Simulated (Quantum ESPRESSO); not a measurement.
```
CELL_PARAMETERS angstrom
      0.00000     4.06293     4.00229
      4.06293     0.00000     4.00229
      4.06293     4.06293     0.00000
ATOMIC_POSITIONS crystal
  Al 0.25000 0.25000 0.25000
  Al 0.00000 0.00000 0.00000
  Tl 0.75000 0.75000 0.75000
  Tl 0.50000 0.50000 0.50000
  O  0.12500 0.12500 0.12500
  O  0.62500 0.12500 0.12500
  O  0.12500 0.12500 0.62500
  O  0.12500 0.62500 0.12500
```
The cell was made here from a computed Materials Project entry: strained by -1 % along the cube axis and by +0.5 % across it, atoms relaxed (PBE without dispersion, pw.x of a modified build of Quantum ESPRESSO, symmetry kept). The parent is AlTlO2 in Fd-3m; whether this form has been observed was not checked. Stability against distortions was not tested.

A lattice sum over point charges, one formal value an element (Al +3, Tl +1, O -2), with no Sternheimer factor, costs far less than a self-consistent run. Taken along the main axis of each site's self-consistent tensor, it gives:

```tsv
site	V along that axis, point charges (a.u.)
Tl (atoms 3, 4)	-0.001
O (atoms 5, 6, 7, 8)	0.250
```

Q: How do the values of a PBE PAW density (pw.x of Quantum ESPRESSO, JTH datasets) with the all-electron reconstruction of Petrilli and co-workers compare?

A: 
| site | Vzz, PAW (a.u.) | PAW over point charges |
|---|---|---|
| Tl | -0.067 | – |
| O | 0.218 | 0.9 |
  Cores are frozen. Against all-electron runs on small test molecules, this scheme's |Vzz| missed by −2 to +6 % on O. Tl had no test against all-electron runs. Spin–orbit coupling is left out, a limit on Tl.
